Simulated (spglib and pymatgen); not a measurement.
**ScNiB₄: a form to analyse**

ScNiB$_{4}$: orthorhombic, a = 5.7802 Å, b = 11.2065 Å, c = 3.2432 Å, α = 90.00°, β = 90.00°, γ = 90.00°.

Task: Compute d for (210) and (3 -2 3) and their interplanar angle.

Result: d(210) = 2.799 Å, d(3 -2 3) = 0.930 Å, angle between normals 64.8°; both lie in the zone [3 -6 -7].

Task: Give the spacings of the planes (1 1 -2) and (0 -2 3) and the angle between them.

Result: d(1 1 -2) = 1.546 Å, d(0 -2 3) = 1.061 Å, angle between normals 164.3°; both lie in the zone [-1 -3 -2].

Task: Give the spacings of the planes (2 -2 1) and (-1 3 0) and the angle between them.

Result: d(2 -2 1) = 2.014 Å, d(-1 3 0) = 3.137 Å, angle between normals 132.8°; both lie in the zone [-3 -1 4].

The structure is the DFT-relaxed one (GGA, GGA+U or r2SCAN) of Materials Project entry mp-21081. Analysis: spglib and pymatgen, 0.01 Å.
